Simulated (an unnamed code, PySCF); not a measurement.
Gas-phase reaction in SMILES: N[Si](Br)(Br)Br → Br[Si](Br)Br + [NH2] (NH2) (the N-Si bond at the site shown breaks; other sites are not compared here)
Structures are relaxed separately at B3LYP-D3(BJ)/def2-TZVP in the unnamed code, one conformer each, not searched for the lowest. Frequencies are from the unnamed code or PySCF.

Wanted: bond dissociation energy (enthalpy at 298 K, with B3LYP-D3(BJ) rigid-rotor harmonic-oscillator terms), in kcal/mol. Valence correlation only, unless marked. UHF or UKS for open shells. Spin-orbit coupling is left out. The frozen core is the preceding noble-gas configuration, with the filled d and f shells of earlier blocks. Non-relativistic. CBS marks a two-point X^-3 extrapolation of the correlation energy; Hartree-Fock from the larger set.

```tsv
level	program	bond dissociation energy (kcal/mol)
BLYP-D3(BJ)/def2-TZVPD	unnamed code + dftd3	94.9
LC-wPBE/def2-TZVPD	unnamed code	[?]
B2PLYP-D4/def2-TZVPD	unnamed code + dftd4	102.4
SCS-MP2/STO-3G	unnamed code	85.9
SCS-MP2/def2-SVP	unnamed code	102.4
SCS-MP2/def2-TZVPP	unnamed code	107.8
CCSD(T)/CBS(def2-TZVPPD,def2-QZVPPD)	unnamed code	[?]
```

### Question
Some entries are withheld; supply them.

### Answer

- LC-wPBE/def2-TZVPD, bond dissociation energy (kcal/mol): 103.8
- CCSD(T)/CBS(def2-TZVPPD,def2-QZVPPD), bond dissociation energy (kcal/mol): 106.9
